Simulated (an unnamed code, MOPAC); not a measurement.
Bond stretch in SiH (cation, charge +1), singlet. Each curve is given relative to its own lowest point near equilibrium.

```
R / Å      A     B     C      D
-----  -----  ----  ----  -----
1.24    20.5  22.2  21.5    7.5
1.31     9.7  11.1  10.6    4.2
1.38     3.4   4.4   4.1    1.7
1.43     1.0   1.7   1.5    0.5
1.46     0.3   0.7   0.6    0.1
1.52     0.0   0.0   0.0    0.0
1.57     0.8   0.4   0.5    0.8
1.62     2.4   1.6   1.8    2.3
1.63     2.8   1.9   2.1    2.7
1.79    11.5   9.3   9.7   12.8
1.88    17.8  14.6  15.3   20.3
2.03    29.2  24.2  25.5   33.5
2.28    48.3  39.5  42.9   54.3
2.56    67.5  53.3  58.9   76.5
2.74    77.9  59.8  65.1   90.0
3.06    92.3  67.2  71.2  110.8
3.27    99.1  70.0  73.2  122.0
3.76   107.5     —  75.5  141.4
4.15   108.1     —  76.3  151.7
4.54   104.9     —  76.7  158.9
5.41    89.7     —  77.1  168.1
6.03    76.2     —  77.2  171.7
```

Energies in kcal/mol.

Which curve belongs to which method? The methods are CASSCF(4,5)/cc-pVQZ (unnamed code); PM3, restricted, heats of formation run with MOPAC 23.2.5; MP2 on RHF/cc-pVQZ, frozen core in the unnamed code; unrestricted B3LYP/cc-pVQZ (unnamed code).

A is RMP2; B is CASSCF(4,5); C is UKS-B3LYP; D is PM3.

A dash means that the run gave no value there, or that the column was ended at a point which the program doubted or which failed a test of continuity chosen for this set; such a test can also cut sound points.

The unrestricted determinant behind UKS-B3LYP is spin-contaminated at 2.56 to 6.03 Å (<S²> up to 1.0, against 0.00 for a pure singlet). The restricted form behind PM3, RMP2 keeps the bonding electrons paired and can't separate into open-shell fragments. The T1 diagnostic of CCSD on the restricted reference of RMP2 exceeds 0.045 at 3.06 to 6.03 Å.
